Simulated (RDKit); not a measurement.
A run for RDKit: MMFF94 on C5H8 (SMILES C=CC(=C)C).

```python
from rdkit import Chem
from rdkit.Chem import AllChem, rdDetermineBonds

blocks = [
'''13

C     1.98306104    0.02899763    0.23947240
C     0.85693131   -0.66722343    0.40055380
C    -0.48656101   -0.22098242    0.03471884
C    -1.53508051   -1.02294176    0.25238378
C    -0.65029949    1.13970150   -0.58120573
H     2.93941908   -0.37800060    0.53906833
H     1.99195160    1.02105839   -0.19299259
H     0.91274543   -1.65837732    0.84083744
H    -1.41064456   -2.00269469    0.69670078
H    -2.54278400   -0.72461686   -0.00601803
H    -0.07947544    1.22073223   -1.50962445
H    -1.69651075    1.34415313   -0.80359557
H    -0.28275270    1.92019424    0.08970102
''',
]
mol = None
for b in blocks:
    f = Chem.MolFromXYZBlock(b)
    rdDetermineBonds.DetermineBonds(f, charge=0)
    mol = f if mol is None else Chem.CombineMols(mol, f)
Chem.SanitizeMol(mol)
print(Chem.MolToSmiles(Chem.RemoveHs(mol)))
ff = AllChem.MMFFGetMoleculeForceField(mol, AllChem.MMFFGetMoleculeProperties(mol), nonBondedThresh=100.0, ignoreInterfragInteractions=False)
e = ff.CalcEnergy()
print(f'MMFF94 energy {e:.6f} kcal/mol')
```

It printed:

```
C=CC(=C)C
MMFF94 energy 7.905306 kcal/mol
```

The run finished.

Cost: around 0.06 core-seconds (rough).
